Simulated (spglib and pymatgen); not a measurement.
Ti₃Ga in I4/mmm

Space group I4/mmm (No. 139); a = b = 3.9040 Å, c = 8.5273 Å, α = β = γ = 90.00°

| atom | site | symmetry | x | y | z |
|---|---|---|---|---|---|
| Ti | 4d | -4m2 | 0.0000 | 0.5000 | 0.2500 |
| Ti | 2b | 4/mmm | 0.0000 | 0.0000 | 0.5000 |
| Ga | 2a | 4/mmm | 0.0000 | 0.0000 | 0.0000 |

Do the factor-group analysis of the Γ-point phonons.

Point group 4/mmm, 4 atoms in the primitive cell, 12 modes. Γ = B1g + Eg + 3A2u + 3Eu. Acoustic: A2u + Eu. IR active: 2A2u + 2Eu. Raman active: B1g + Eg. Silent: none. (Labels as in phonopy's character tables, standard setting.)

The structure is the DFT-relaxed one (GGA, GGA+U or r2SCAN) of Materials Project entry mp-972069. Analysis: spglib and pymatgen, 0.01 Å.
